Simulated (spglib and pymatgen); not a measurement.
Space group P321 (No. 150); a = 8.0005 Å, b = 8.0005 Å, c = 4.3738 Å, α = 90.00°, β = 90.00°, γ = 120.00°

```
atom  site  symmetry       x       y       z
----  ----  --------  ------  ------  ------
Li      3f       .2.  0.2958  0.2958  0.5000
Mg      3e       .2.  0.0000  0.3633  0.0000
Al      1a       32.  0.0000  0.0000  0.0000
Al      2d       3..  0.3333  0.6667  0.4969
H       6g         1  0.0943  0.2092  0.2207
H       6g         1  0.1260  0.5815  0.2706
H       6g         1  0.4587  0.2226  0.2764
```

All Al atoms are moved by 0.15 Å along [010], the rest is kept.

Q: What space group results, and how do the sites split?

A: Monoclinic, point group 2 (order 2, from 6), Pearson symbol mS54. Sites in one of the equivalent settings:

Space group C2 (No. 5); a = 13.8573 Å, b = 8.0005 Å, c = 4.3738 Å, α = 90.00°, β = 90.00°, γ = 90.00°

```json
[
 {"atom": "Li", "site": "4c", "symmetry": "1", "x": "0.1479", "y": "0.1479", "z": "0.5000"},
 {"atom": "Li", "site": "2b", "symmetry": "2", "x": "0.5000", "y": "0.2042", "z": "0.5000"},
 {"atom": "Mg", "site": "4c", "symmetry": "1", "x": "0.3184", "y": "0.3184", "z": "0.0000"},
 {"atom": "Mg", "site": "2a", "symmetry": "2", "x": "0.0000", "y": "0.3633", "z": "0.0000"},
 {"atom": "Al", "site": "2a", "symmetry": "2", "x": "0.0000", "y": "0.0187", "z": "0.0000"},
 {"atom": "Al", "site": "4c", "symmetry": "1", "x": "0.3333", "y": "0.0187", "z": "0.5031"},
 {"atom": "H", "site": "4c", "symmetry": "1", "x": "0.3954", "y": "0.4897", "z": "0.2207"},
 {"atom": "H", "site": "4c", "symmetry": "1", "x": "0.0472", "y": "0.1620", "z": "0.2207"},
 {"atom": "H", "site": "4c", "symmetry": "1", "x": "0.0574", "y": "0.8482", "z": "0.2207"},
 {"atom": "H", "site": "4c", "symmetry": "1", "x": "0.0630", "y": "0.5184", "z": "0.2706"},
 {"atom": "H", "site": "4c", "symmetry": "1", "x": "0.2277", "y": "0.6463", "z": "0.2706"},
 {"atom": "H", "site": "4c", "symmetry": "1", "x": "0.2093", "y": "0.3353", "z": "0.2706"},
 {"atom": "H", "site": "4c", "symmetry": "1", "x": "0.2707", "y": "0.4933", "z": "0.7236"},
 {"atom": "H", "site": "4c", "symmetry": "1", "x": "0.3820", "y": "0.1593", "z": "0.2764"},
 {"atom": "H", "site": "4c", "symmetry": "1", "x": "0.1113", "y": "0.3474", "z": "0.7236"}
]
```

Coordinates from mp-1193498 of the Materials Project (computed, not measured). (spglib and pymatgen; tolerance 0.01 Å.)
